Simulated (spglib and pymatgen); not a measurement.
A powder of YFe$_{2}$ is tetragonal.

Simulated powder pattern, Cu Kα1, λ = 1.54056 Å (kinematic, ideal powder, no thermal factors, no anomalous dispersion; the 18 strongest lines at most, above 1 %, up to 2θ = 90°):

```csv
2θ (°),I/Imax (%)
34.79,44
34.89,22
40.97,51
41.14,100
43.00,40
62.31,7.8
62.50,15
66.46,11
66.70,11
66.83,22
73.45,23
73.68,12
83.69,3.4
84.14,3.4
87.71,5.2
87.94,10
88.85,4.1
89.30,8.1
```

### Question
Assign Miller indices and find the cell.

### Answer
Centring I, a = b = 11.490 Å, c = 7.307 Å, α = β = γ = 90.00°. Lines: 34.79° (132)+(312), 34.89° (420)+(240), 40.97° (213)+(123), 41.14° (501)+(341), 43.00° (422)+(242), 62.31° (424)+(244), 62.50° (552)+(712), 66.46° (215)+(125), 66.70° (633)+(363), 66.83° (181)+(471), 73.45° (264), 73.68° (840)+(480), 83.69° (136)+(316), 84.14° (392)+(932), 87.71° (635)+(365), 87.94° (923)+(763), 88.85° (426)+(246), 89.30° (682)+(10 0 2). The structure behind the pattern has space group I-4 (No. 82); the lines alone need not fix it.

The structure is the DFT-relaxed one (GGA, GGA+U or r2SCAN) of Materials Project entry mp-1178773. (spglib and pymatgen; tolerance 0.01 Å.)
